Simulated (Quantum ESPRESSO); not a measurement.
```xyz
10
Lattice="0.0000 6.3642 6.3642 6.3642 0.0000 6.3642 6.3642 6.3642 0.0000" Properties=species:S:1:pos:R:3 pbc="T T T"
Rb     9.5462     9.5462     9.5462
Rb     3.1821     3.1821     3.1821
Rb     6.3642     6.3642     6.3642
Sc     0.0000     0.0000     0.0000
I      2.8919     6.3642     6.3642
I      9.8364     6.3642     6.3642
I      6.3642     2.8919     6.3642
I      6.3642     9.8364     6.3642
I      6.3642     6.3642     2.8919
I      6.3642     6.3642     9.8364
```
Geometry: a computed entry of the Materials Project; it was not checked against measured cells. It is Rb3ScI6 in Fm-3m; whether this form has been observed was not checked. Stability against distortions was not tested. The run has no spin polarisation.

A lattice sum over point charges, one formal value an element (Rb +1, Sc +3, I -1), with no Sternheimer factor, costs far less than a self-consistent run. Taken along the main axis of each site's self-consistent tensor, it gives:

| site | V along that axis, point charges (a.u.) |
|---|---|
| I (atoms 5, 6, 7, 8, 9, 10) | 0.031 |

Task: How do the values of the PAW reconstruction of the field gradient on a scalar-relativistic PBE ground state (a modified build of Quantum ESPRESSO, JTH datasets) compare?

Result: 
```
site  Vzz, PAW (a.u.)  PAW over point charges
----  ---------------  ----------------------
I               1.950                      62
```
  Cores are frozen. I had no test against all-electron runs. Spin–orbit coupling is left out, a limit on I.
